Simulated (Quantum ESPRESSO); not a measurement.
# A self-consistent single point of Li4NCl (R-3m, 6 atoms in the cell) with Quantum ESPRESSO

Method: PBEsol, GBRV 1.5 ultrasoft (PBESOL) pseudopotentials (plane waves; Quantum ESPRESSO).

This input was run:

```fortran
&CONTROL
   calculation = 'scf'
   prefix = 'li4ncl'
   outdir = './work'
   pseudo_dir = './'
   tprnfor = .true.
   tstress = .true.
/
&SYSTEM
   ibrav = 0
   nat = 6
   ntyp = 3
   ecutwfc = 40
   ecutrho = 200
   occupations = 'fixed'
   nbnd = 14
/
&ELECTRONS
   conv_thr = 1.0d-9
/
ATOMIC_SPECIES
Li     6.9400  li_pbesol_v1.4.uspp.F.UPF
N     14.0070  n_pbesol_v1.2.uspp.F.UPF
Cl    35.4500  cl_pbesol_v1.4.uspp.F.UPF
ATOMIC_POSITIONS {alat}
Li    0.00000000    0.00000000    2.57844458
Li    0.00000000    0.00000000    0.27850391
Li    0.00000000    0.00000000    1.87285259
Li    0.00000000    0.00000000    0.98409591
N     0.00000000    0.00000000    0.00000000
Cl    0.00000000    0.00000000    1.42847425
K_POINTS {automatic}
7 7 7  0 0 0
CELL_PARAMETERS {bohr}
   3.43257189     1.98179630    12.37113365
  -3.43257189     1.98179630    12.37113365
   0.00000000    -3.96359260    12.37113365
```

Log, with long lists cut:

```
     Message from routine setup:
     using ibrav=0 with symmetry is DISCOURAGED, use correct ibrav instead
     G-vector sticks info
     --------------------
     sticks:   dense  smooth     PW     G-vecs:    dense   smooth      PW
     Sum        1371    1095    351                24097    17227    3179

     bravais-lattice index     =            0
     lattice parameter (alat)  =      12.9906  a.u.
     unit-cell volume          =     504.9396 (a.u.)^3
     number of atoms/cell      =            6
     number of atomic types    =            3
     number of electrons       =        24.00
     number of Kohn-Sham states=           14
     kinetic-energy cutoff     =      40.0000  Ry
     charge density cutoff     =     200.0000  Ry
     scf convergence threshold =      1.0E-09
     mixing beta               =       0.7000
     number of iterations used =            8  plain     mixing
     Exchange-correlation= SLA  PW   PSX  PSC
                           (   1   4  10   8   0   0   0)

     crystal axes: (cart. coord. in units of alat)
               a(1) = (   0.264236   0.152556   0.952316 )
               a(2) = (  -0.264236   0.152556   0.952316 )
               a(3) = (   0.000000  -0.305113   0.952316 )

     reciprocal axes: (cart. coord. in units 2 pi/alat)
               b(1) = (  1.892251  1.092492  0.350024 )
               b(2) = ( -1.892251  1.092492  0.350024 )
               b(3) = (  0.000000 -2.184983  0.350024 )

     ./li_pbesol_v1.4.uspp.F.UPF
     Pseudo is Ultrasoft, Zval =  3.0
     Using radial grid of  751 points,  5 beta functions with:
     Q(r) pseudized with 10 coefficients,  rinner =    1.150   1.150   1.150

     ./n_pbesol_v1.2.uspp.F.UPF
     Pseudo is Ultrasoft + core correction, Zval =  5.0
     Using radial grid of  729 points,  4 beta functions with:
     Q(r) pseudized with  8 coefficients,  rinner =    0.900   0.900   0.900

     ./cl_pbesol_v1.4.uspp.F.UPF
     Pseudo is Ultrasoft + core correction, Zval =  7.0
     Using radial grid of  909 points,  6 beta functions with:
     Q(r) pseudized with  8 coefficients,  rinner =    1.300   1.300   1.300
                                                       1.300   1.300

     atomic species   valence    mass     pseudopotential
     Li                3.00     6.94000     Li( 1.00)
     N                 5.00    14.00700     N ( 1.00)
     Cl                7.00    35.45000     Cl( 1.00)

     12 Sym. Ops., with inversion, found

   Cartesian axes

     site n.     atom                  positions (alat units)
         1        Li     tau(   1) = (   0.0000000   0.0000000   2.5784446  )
         2        Li     tau(   2) = (   0.0000000   0.0000000   0.2785039  )
         3        Li     tau(   3) = (   0.0000000   0.0000000   1.8728526  )
         4        Li     tau(   4) = (   0.0000000   0.0000000   0.9840959  )
         5        N      tau(   5) = (   0.0000000   0.0000000   0.0000000  )
         6        Cl     tau(   6) = (   0.0000000   0.0000000   1.4284743  )

     number of k points=    44
                       cart. coord. in units 2pi/alat
        k(    1) = (   0.0000000   0.0000000   0.0000000), wk =   0.0058309
        k(    2) = (   0.0000000  -0.3121404   0.0500034), wk =   0.0349854
        k(    3) = (   0.0000000  -0.6242809   0.1000068), wk =   0.0349854
   [... 41 lines left out ...]

     Dense  grid:    24097 G-vectors     FFT dimensions: (  60,  60,  60)

     Smooth grid:    17227 G-vectors     FFT dimensions: (  54,  54,  54)

     Initial potential from superposition of free atoms

     starting charge      22.1968, renormalised to      24.0000

     negative rho (up, down):  1.663E-02 0.000E+00

     Self-consistent Calculation

     iteration #  1     ecut=    40.00 Ry     beta= 0.70
     Davidson diagonalization with overlap
     ethr =  1.00E-02,  avg # of iterations =  2.0

     negative rho (up, down):  1.449E-02 0.000E+00

     total energy              =    -110.58525978 Ry
     estimated scf accuracy    <       1.20680499 Ry

     iteration #  2     ecut=    40.00 Ry     beta= 0.70
     Davidson diagonalization with overlap
     ethr =  5.03E-03,  avg # of iterations =  4.5

     negative rho (up, down):  1.505E-02 0.000E+00

     total energy              =    -110.27999405 Ry
     estimated scf accuracy    <       4.31608119 Ry

     iteration #  3     ecut=    40.00 Ry     beta= 0.70
     Davidson diagonalization with overlap
     ethr =  5.03E-03,  avg # of iterations =  3.6

     negative rho (up, down):  1.541E-02 0.000E+00

     total energy              =    -111.17021722 Ry
     estimated scf accuracy    <       0.10772240 Ry

   [... 7 blocks of this kind left out ...]

     iteration # 11     ecut=    40.00 Ry     beta= 0.70
     Davidson diagonalization with overlap
     ethr =  1.69E-10,  avg # of iterations =  5.3

     negative rho (up, down):  1.502E-02 0.000E+00

     total energy              =    -111.17237895 Ry
     estimated scf accuracy    <       0.00000001 Ry

     iteration # 12     ecut=    40.00 Ry     beta= 0.70
     Davidson diagonalization with overlap
     ethr =  5.88E-11,  avg # of iterations =  2.5

     negative rho (up, down):  1.501E-02 0.000E+00

     End of self-consistent calculation

          k = 0.0000 0.0000 0.0000 (  2137 PWs)   bands (ev):

   -41.0184 -41.0139 -39.9176 -39.6139 -13.1522  -7.4740  -1.8784  -0.2297
    -0.2297   2.3682   3.8861   3.8861   5.7739   7.9571

          k = 0.0000-0.3121 0.0500 (  2132 PWs)   bands (ev):

   -41.0177 -41.0137 -39.9041 -39.6270 -13.0826  -7.4553  -1.7897  -0.7741
    -0.3500   2.4597   3.3603   3.6588   6.3932   8.5234

   [... 42 blocks of this kind left out ...]

     highest occupied, lowest unoccupied level (ev):     3.8861    5.7739

!    total energy              =    -111.17237895 Ry
     estimated scf accuracy    <          7.6E-10 Ry

     The total energy is the sum of the following terms:
     one-electron contribution =     -43.86426640 Ry
     hartree contribution      =      24.84134603 Ry
     xc contribution           =     -28.15489682 Ry
     ewald contribution        =     -63.99456177 Ry

     convergence has been achieved in  12 iterations

     negative rho (up, down):  1.501E-02 0.000E+00

     Forces acting on atoms (cartesian axes, Ry/au):

     atom    1 type  1   force =     0.00000000    0.00000000    0.00327487
     atom    2 type  1   force =     0.00000000    0.00000000   -0.00327487
     atom    3 type  1   force =     0.00000000    0.00000000   -0.00050299
     atom    4 type  1   force =     0.00000000    0.00000000    0.00050299
     atom    5 type  2   force =    -0.00000000   -0.00000000    0.00000000
     atom    6 type  3   force =     0.00000000   -0.00000000   -0.00000000

     Total force =     0.004686     Total SCF correction =     0.000014

     negative rho (up, down):  1.501E-02 0.000E+00
          total   stress  (Ry/bohr**3)                   (kbar)     P=       -6.03
  -0.00004352   0.00000000   0.00000000           -6.40        0.00        0.00
   0.00000000  -0.00004352   0.00000000            0.00       -6.40        0.00
   0.00000000   0.00000000  -0.00003595            0.00        0.00       -5.29

   JOB DONE.
```

The run converged in 12 iterations.

The starting cell comes from a database of computed structures (which also holds hypothetical and non-ambient phases and stackings), without a prior relaxation at this level. Its lattice was rescaled by a random factor within 2.5 % of one.

Cost on one core of a shared machine: roughly 70 s.
